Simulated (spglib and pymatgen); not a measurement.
Space group P6₃/mmc (No. 194); a = b = 5.3301 Å, c = 8.8222 Å, α = β = 90.00°, γ = 120.00°

```json
[
 {"atom": "Ho", "site": "4f", "symmetry": "3m.", "x": "0.3333", "y": "0.6667", "z": "0.0629"},
 {"atom": "Tc", "site": "2a", "symmetry": "-3m.", "x": "0.0000", "y": "0.0000", "z": "0.0000"},
 {"atom": "Tc", "site": "6h", "symmetry": "mm2", "x": "0.3431", "y": "0.1715", "z": "0.2500"}
]
```

In the conventional cell, repeated periodically, the Ho atom at (0.3333, 0.6667, 0.0629) of the first cell is replaced by Sc; no atom relaxes.

Problem. Give the symmetry of the changed crystal and its independent sites.

Solution. Trigonal, point group 3m (order 6, from 24), Pearson symbol hP12. Sites in one of the equivalent settings:

Space group P3m1 (No. 156); a = b = 5.3301 Å, c = 8.8222 Å, α = β = 90.00°, γ = 120.00°

| atom | site | symmetry | x | y | z |
|---|---|---|---|---|---|
| Ho | 1b | 3m. | 0.3333 | 0.6667 | 0.4371 |
| Ho | 1c | 3m. | 0.6667 | 0.3333 | 0.5629 |
| Ho | 1c | 3m. | 0.6667 | 0.3333 | 0.9371 |
| Sc | 1b | 3m. | 0.3333 | 0.6667 | 0.0629 |
| Tc | 1a | 3m. | 0.0000 | 0.0000 | 0.5000 |
| Tc | 1a | 3m. | 0.0000 | 0.0000 | 0.0000 |
| Tc | 3d | .m. | 0.3431 | 0.1715 | 0.2500 |
| Tc | 3d | .m. | 0.1715 | 0.3431 | 0.7500 |

The structure is the DFT-relaxed one (GGA, GGA+U or r2SCAN) of Materials Project entry mp-1101968. (spglib and pymatgen; tolerance 0.01 Å.)
